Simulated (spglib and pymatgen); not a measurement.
## Tm$_{2}$Ru$_{2}$O$_{7}$: a form to analyse

A powder of Tm2Ru2O7 is cubic.

Simulated powder pattern, Cu Kα, λ = 1.54184 Å (kinematic, ideal powder, no thermal factors, no anomalous dispersion; the 18 strongest lines at most, above 1 %, up to 2θ = 90°):

```json
[
 {"2θ (°)": "15.15", "I/Imax (%)": "5.6"},
 {"2θ (°)": "29.23", "I/Imax (%)": "2.7"},
 {"2θ (°)": "30.56", "I/Imax (%)": "100"},
 {"2θ (°)": "35.44", "I/Imax (%)": "34"},
 {"2θ (°)": "38.74", "I/Imax (%)": "5.8"},
 {"2θ (°)": "46.58", "I/Imax (%)": "2.6"},
 {"2θ (°)": "50.99", "I/Imax (%)": "47"},
 {"2θ (°)": "53.51", "I/Imax (%)": "2.2"},
 {"2θ (°)": "60.62", "I/Imax (%)": "42"},
 {"2θ (°)": "63.63", "I/Imax (%)": "9.7"},
 {"2θ (°)": "65.83", "I/Imax (%)": "1.2"},
 {"2θ (°)": "74.99", "I/Imax (%)": "6.8"},
 {"2θ (°)": "77.04", "I/Imax (%)": "1.0"},
 {"2θ (°)": "83.11", "I/Imax (%)": "18"},
 {"2θ (°)": "85.77", "I/Imax (%)": "14"},
 {"2θ (°)": "87.77", "I/Imax (%)": "1.1"}
]
```

What lattice and cell parameters give these lines?

With 1/d² = (h² + k² + l²)/a², the values of sin²θ stand in the ratios 3 : 11 : 12 : 16 : 19 : 27 : 32 : 35 : 44 : 48 : 51 : 64 : 67 : 76 : 80 : 83. Centring F, a = 10.132 Å, b = 10.132 Å, c = 10.132 Å, α = 90.00°, β = 90.00°, γ = 90.00°. Lines: 15.15° (111), 29.23° (311), 30.56° (222), 35.44° (400), 38.74° (331), 46.58° (511)+(333), 50.99° (440), 53.51° (531), 60.62° (622), 63.63° (444), 65.83° (711)+(551), 74.99° (800), 77.04° (733), 83.11° (662), 85.77° (840), 87.77° (753)+(911). The structure behind the pattern has space group Fd-3m, origin choice 1 (No. 227); the lines alone need not fix it.

Structure: Materials Project mp-555716, relaxed with DFT. (spglib and pymatgen; tolerance 0.01 Å.)
